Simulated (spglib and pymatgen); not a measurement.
The cell below is in an arbitrary setting: basis, origin, orientation and order of atoms are not standard.

```
CELL_PARAMETERS angstrom
      5.51420     0.00000     0.00000
    -10.96074     5.85548     7.85150
     -5.44654     0.00000     7.85150
ATOMIC_POSITIONS crystal
  Li 0.99878 0.03951 0.02652
  Li 0.49878 0.53951 0.02652
  O  0.65284 0.85269 0.76064
  O  0.34472 0.22633 0.29240
  O  0.05050 0.82601 0.18728
  O  0.02006 0.32601 0.29276
  O  0.38289 0.07016 0.25260
  O  0.82159 0.50886 0.31390
  O  0.61467 0.00886 0.80044
  O  0.47108 0.35269 0.66604
  O  0.17597 0.57016 0.73914
  O  0.52648 0.72633 0.38700
  O  0.94706 0.25301 0.86576
  O  0.97750 0.75301 0.76028
  Os 0.99878 0.53951 0.52652
  Os 0.49878 0.03951 0.52652
  Pr 0.69793 0.97106 0.34627
  Pr 0.66273 0.47106 0.84367
  Pr 0.29963 0.10796 0.70677
  Pr 0.33483 0.60796 0.20937
```

**Question.** What is the symmetry of this crystal? Give space group, standard cell and sites.

**Answer.** Monoclinic, point group 2/m, Pearson symbol mP20; the primitive cell holds 20 atoms. Sites, in one of the equivalent choices of origin:

Space group P2₁/c (No. 14); a = 5.5142 Å, b = 5.8555 Å, c = 9.5557 Å, α = γ = 90.00°, β = 124.75°

```
atom  site  symmetry       x       y       z
----  ----  --------  ------  ------  ------
Li      2a        -1  0.0000  0.0000  0.0000
Pr      4e         1  0.2324  0.5685  0.2487
Os      2d        -1  0.5000  0.0000  0.5000
O       4e         1  0.2652  0.2865  0.4473
O       4e         1  0.6465  0.4693  0.2433
O       4e         1  0.8409  0.3132  0.0473
```

The structure is the DFT-relaxed one (GGA, GGA+U or r2SCAN) of Materials Project entry mp-12449. Analysis: spglib and pymatgen, 0.01 Å.
